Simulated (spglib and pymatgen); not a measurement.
KRb₂ZrOF₅ in I4mm

Space group I4mm (No. 107); a = b = 6.5699 Å, c = 9.3824 Å, α = β = γ = 90.00°

```json
[
 {"atom": "K", "site": "2a", "symmetry": "4mm", "x": "0.0000", "y": "0.0000", "z": "0.4982"},
 {"atom": "Rb", "site": "4b", "symmetry": "2mm.", "x": "0.0000", "y": "0.5000", "z": "0.2534"},
 {"atom": "Zr", "site": "2a", "symmetry": "4mm", "x": "0.0000", "y": "0.0000", "z": "0.0184"},
 {"atom": "O", "site": "2a", "symmetry": "4mm", "x": "0.0000", "y": "0.0000", "z": "0.2196"},
 {"atom": "F", "site": "8c", "symmetry": "..m", "x": "0.2759", "y": "0.2759", "z": "0.4945"},
 {"atom": "F", "site": "2a", "symmetry": "4mm", "x": "0.0000", "y": "0.0000", "z": "0.7791"}
]
```

Q: Describe the stacking of atomic layers parallel to (001) and the surface mesh of an ideal cut.

A: Surface mesh 6.570 Å × 6.570 Å, angle 90.0°, area 43.16 Å². The stacking repeats (up to a lateral shift) every 4.691 Å. Layers (atoms within 0.1 Å grouped), per mesh:

| layer | height (Å) | atoms | gap to next (Å) |
|---|---|---|---|
| 1 | 0.01 | F4 K | 0.22 |
| 2 | 0.23 | Zr | 1.89 |
| 3 | 2.11 | O | 0.32 |
| 4 | 2.43 | Rb2 | 0.24 |
| 5 | 2.67 | F | 2.03 |

Structure: Materials Project mp-39542, relaxed with DFT. By spglib and pymatgen, symprec 0.01 Å.
